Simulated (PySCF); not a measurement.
Gas-phase reaction: H2S2 → 2 S + 2 H

Method: PySCF energies plus ideal-gas RRHO corrections (1 bar). † marks an energy on the PBE0/def2-TZVP geometry and frequencies. MP2 freezes the core. Open shells (unrestricted): S (multiplicity 3), H (multiplicity 2); the rest are closed-shell singlets. Spin-orbit splitting is ignored; it lowers the true energy and changes the entropy of S. MP2 isn't extrapolated to the basis-set limit.

LDA/def2-TZVP† gives ΔH°(298 K) = 1157 kJ.

What do PBE0/def2-SVP†, MP2/def2-TZVPP†, BLYP/def2-TZVP† give?

PBE0/def2-SVP†: 936 kJ; MP2/def2-TZVPP†: 939 kJ; BLYP/def2-TZVP†: 956 kJ. For scale, ΔH°(298 K) is 1157 kJ at this level, 991 kJ at ωB97M-V/def2-TZVP†, and runs from 552 to 1157 kJ over the 20 levels computed.
